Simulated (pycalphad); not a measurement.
# Effect of Cu content in Mg-Cu-Al

Source of the numbers: pycalphad with the COST 507 light-alloy database (1999); pressure 1 atm. The data set is of 1999 and partly superseded. Amounts are mole fractions of atoms.

```
alloy                       liquidus (K)  first solid  solidus (K)                             phases at 575 K
--------------------------  ------------  -----------  -----------  ------------------------------------------
Mg-1.374Cu-0.2311Al (wt.%)           917          hcp          754  hcp 0.99, LAVES_C15 0.01, CUMG2 under 0.01
Mg-2.749Cu-0.2291Al (wt.%)           913          hcp          754        hcp 0.97, CUMG2 0.02, LAVES_C15 0.01
Mg-5.407Cu-0.2253Al (wt.%)           904          hcp          754        hcp 0.94, CUMG2 0.05, LAVES_C15 0.01
Mg-7.977Cu-0.2216Al (wt.%)           895          hcp          754        hcp 0.91, CUMG2 0.08, LAVES_C15 0.01
Mg-10.46Cu-0.218Al (wt.%)            885          hcp          754        hcp 0.88, CUMG2 0.12, LAVES_C15 0.01
```

Database names, with the compositions (at.%) that they take in these runs: LAVES_C15: Cu 45-47 Mg 33 Al 19-22; CUMG2: Mg 67 Cu 33.
